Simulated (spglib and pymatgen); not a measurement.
Space group Pnma (No. 62); a = 7.362 Å, b = 4.773 Å, c = 8.333 Å, α = 90.00°, β = 90.00°, γ = 90.00°

| atom | site | symmetry | x | y | z |
|---|---|---|---|---|---|
| Ca | 4c | .m. | 0.4803 | 0.2500 | 0.1925 |
| Pt | 4c | .m. | 0.2268 | 0.2500 | 0.9014 |
| Pb | 4c | .m. | 0.1712 | 0.7500 | 0.0766 |

Q: How many optical modes are there at Γ, of which symmetry, and which show in IR and Raman spectra?

A: Point group mmm, 12 atoms in the primitive cell, 36 modes. Γ = 6Ag + 3B1g + 6B2g + 3B3g + 3Au + 6B1u + 3B2u + 6B3u. Acoustic: B1u + B2u + B3u. IR active: 5B1u + 2B2u + 5B3u. Raman active: 6Ag + 3B1g + 6B2g + 3B3g. Silent: 3Au. (Labels as in phonopy's character tables, standard setting.)

Q: Can this crystal be polar, piezoelectric or chiral, and how many independent tensor components has it?

A: 
```
Quantity                                                                               Result
------------------------  -------------------------------------------------------------------
Point group                                                                               mmm
Centre of inversion                                                                       yes
Chiral (Sohncke) group                                                                     no
Spontaneous polarisation                                                            forbidden
Dielectric tensor                                       3 independent; non-zero ε11, ε22, ε33
Piezoelectric tensor                                                                 all zero
Elastic tensor            9 independent; non-zero C11, C12, C13, C22, C23, C33, C44, C55, C66
```

(Cartesian frame: a along x, b in the xy plane; Voigt indices.)

Coordinates from mp-1103307 of the Materials Project (computed, not measured). Worked out with spglib and pymatgen to 0.01 Å.
